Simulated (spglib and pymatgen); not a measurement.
CsAg(NO$_{3}$)$_{2}$: one structure

Space group C2/m (No. 12); a = 20.848 Å, b = 5.762 Å, c = 5.592 Å, α = γ = 90.00°, β = 93.29°

```
atom  site  symmetry       x       y       z
----  ----  --------  ------  ------  ------
Cs      4i         m  0.0903  0.5000  0.2697
Ag      4i         m  0.1797  0.0000  0.8117
N       4i         m  0.2403  0.0000  0.3192
N       4i         m  0.0399  0.0000  0.7601
O       4i         m  0.2786  0.0000  0.1510
O       4i         m  0.1801  0.0000  0.2725
O       8j         1  0.4287  0.3091  0.2314
O       4i         m  0.0201  0.0000  0.2559
O       4i         m  0.2626  0.0000  0.5365
```

Q: List the strongest reflections for Co Kα radiation (λ = 1.79026 Å).

A: Simulated powder pattern, Co Kα, λ = 1.79026 Å (kinematic, ideal powder, no thermal factors, no anomalous dispersion; the 30 strongest lines at most, above 1 %, up to 2θ = 90°):

| 2θ (°) | d (Å) | I/Imax (%) | hkl |
|---|---|---|---|
| 23.30 | 4.433 | 18 | (310) |
| 26.08 | 3.967 | 30 | (-1 1 1) |
| 26.40 | 3.920 | 27 | (-4 0 1) |
| 26.49 | 3.907 | 76 | (111) |
| 27.99 | 3.702 | 34 | (401) |
| 29.34 | 3.535 | 76 | (-3 1 1) |
| 30.43 | 3.411 | 23 | (311) |
| 30.77 | 3.374 | 100 | (510) |
| 36.20 | 2.881 | 65 | (020) |
| 36.30 | 2.873 | 17 | (601) |
| 37.41 | 2.791 | 49 | (002) |
| 38.20 | 2.736 | 13 | (-2 0 2) |
| 39.60 | 2.642 | 9.4 | (710) |
| 40.25 | 2.602 | 9.8 | (800) |
| 41.60 | 2.521 | 11 | (-4 0 2)+(420) |
| 43.57 | 2.412 | 15 | (-8 0 1) |
| 45.36 | 2.321 | 28 | (-4 2 1) |
| 46.37 | 2.274 | 32 | (421) |
| 47.98 | 2.202 | 13 | (-5 1 2) |
| 49.30 | 2.146 | 16 | (910) |
| 50.38 | 2.103 | 38 | (512) |
| 52.05 | 2.040 | 14 | (-9 1 1) |
| 52.21 | 2.034 | 8.9 | (621) |
| 53.04 | 2.005 | 22 | (022) |
| 54.06 | 1.970 | 14 | (-7 1 2) |
| 54.10 | 1.968 | 21 | (911) |
| 57.90 | 1.849 | 15 | (-8 2 1) |
| 61.76 | 1.744 | 16 | (530) |
| 61.97 | 1.739 | 13 | (-3 1 3) |
| 75.43 | 1.463 | 13 | (532) |

The structure is the DFT-relaxed one (GGA, GGA+U or r2SCAN) of Materials Project entry mp-558217. Analysis: spglib and pymatgen, 0.01 Å.
